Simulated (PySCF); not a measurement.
Gas-phase reaction: 3 SnO2 + SnH2 → 2 Sn2O2 + H2O2

Computed with PySCF and rigid-rotor harmonic-oscillator thermochemistry at 1 bar. † marks an energy on the PBE0/def2-TZVP geometry and frequencies. MP2 freezes the core. All species are closed-shell singlets. Sn: scalar-relativistic def2 core potential, no spin-orbit coupling. SnO2, SnH2, Sn2O2: computed as isolated molecules; such fragments, hydroxides, amides, oligomers or adducts are transient or little studied in the gas. MP2 isn't extrapolated to the basis-set limit.

MP2/def2-SVP† gives ΔH°(298 K) = -971 kJ.

What do MP2/def2-TZVPP†, r2SCAN/def2-TZVP†, HF/def2-TZVP† give?

MP2/def2-TZVPP†: -924 kJ; r2SCAN/def2-TZVP†: -944 kJ; HF/def2-TZVP†: -1176 kJ. For scale, ΔH°(298 K) is -971 kJ at this level, -1050 kJ at ωB97M-V/def2-TZVP†, and runs from -1176 to -771 kJ over the 18 levels computed.
